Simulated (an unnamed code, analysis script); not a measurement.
## Easy axis and orbital moments of a free-standing triangular Os monolayer, spacing 3.288 Å: cost of one run

unnamed code; unnamed-code DFT on spinors with self-consistent spin-orbit coupling, moments typed along an axis; PBE, PAW set soft_1; PAW set soft_1. The cell holds 1 atom.

File input.yaml:

```yaml
crystal:
  lattice:
    - [3.288, 0.0, 0.0]
    - [-1.644, 2.847492, 0.0]
    - [0.0, 0.0, 14.0]
  atoms:
    - { symbol: Os, position: [0.0, 0.0, 0.5], spin: 2.34, spin_axis: [1.0, 0.0, 0.0] }
kpoints:
  mp_grid: { grid: [13, 13, 1] }
hamiltonian:
  xc: pbe
  noncollinear_xc: locally_collinear
  pseudopotentials: { kind: paw_fr, paw: { folder: soft_1 } }
scf:
  occupations: { method: fermi_dirac, width: 0.05 }
  max_iter: 120
  convergence: { dr2_threshold: 1.0e-08 }
  lower_state_search: "off"
basis:
  ecutwfc: 420.0
magnetization:
  noncollinear: true
  spin_orbit: true
output:
  hubbard: { sites: [{ species: Os, l: d }] }
```

On the command line:

```bash
$ dft run input.yaml --threads 1 --pin off --max-ram 2048MiB --backend cpu --events-out ev --progress --plain --runs-dir out
```

For reference, a run of the same kind (1 atom, 21 k-points, 24 bands, 2,627 plane waves and two-component spinors; 14 SCF cycles) took 27 s and 0.51 GiB on the same hardware.

**Question.** How long does this run take on 1 thread of Arm Neoverse V1, shared host, and how much memory does it need?

A cutoff of 420 eV is a sphere of radius 10.5 Å⁻¹, so a cell of 131 Å³ holds about V·G³/6π² = 2,562 plane waves. Symmetry cuts the 13×13×1 mesh from 169 to 49 points. The run has 49 k-points, 24 bands, 2,627 plane waves and two-component spinors. Taking the work of a cycle as k-points × spins × bands × plane waves, that is 2.3 times the reference, or 62 s at the reference's 14 cycles. The run needed 15 SCF cycles, which makes it about 67 s. One copy of the wavefunctions takes 0.092 GiB at 16 bytes a coefficient, against 0.039 GiB in the reference; grids, projectors and work arrays come on top. Measured: about 55 s, with a peak of 0.63 GiB. The estimate holds within 25 %.

[Logs and program files are shortened in this print: banners, set-up blocks, solver, clock and traceback lines can be left out without a mark of their own.]

[Logs are printed without paths, hosts, clocks, repeated set-up lines and the standing remarks that a program may print on its own settings, such as how far it seeks lower states.]

[Hosts, paths, dates, database ids (printed as entryN), source tags and the programs' standing remarks are cut or masked in the printed files.]
